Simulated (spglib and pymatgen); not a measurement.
# MgAu$_{3}$ in P6₃/mmc

Space group P6₃/mmc (No. 194); a = b = 5.7888 Å, c = 4.7757 Å, α = β = 90.00°, γ = 120.00°

```csv
atom,site,symmetry,x,y,z
Mg,2d,-6m2,0.6667,0.3333,0.2500
Au,6h,mm2,0.1679,0.3358,0.2500
```

Q: Describe the stacking of atomic layers parallel to (110) and the surface mesh of an ideal cut.

A: Surface mesh 4.776 Å × 10.026 Å, angle 90.0°, area 47.88 Å². The stacking repeats (up to a lateral shift) every 2.894 Å. Layers (atoms within 0.1 Å grouped), per mesh:

```
layer  height (Å)    atoms  gap to next (Å)
-----  ----------  -------  ---------------
1            0.00  Au2 Mg2             1.45
2            1.45      Au4             1.45
```

Structure: Materials Project mp-864935, relaxed with DFT. Worked out with spglib and pymatgen to 0.01 Å.
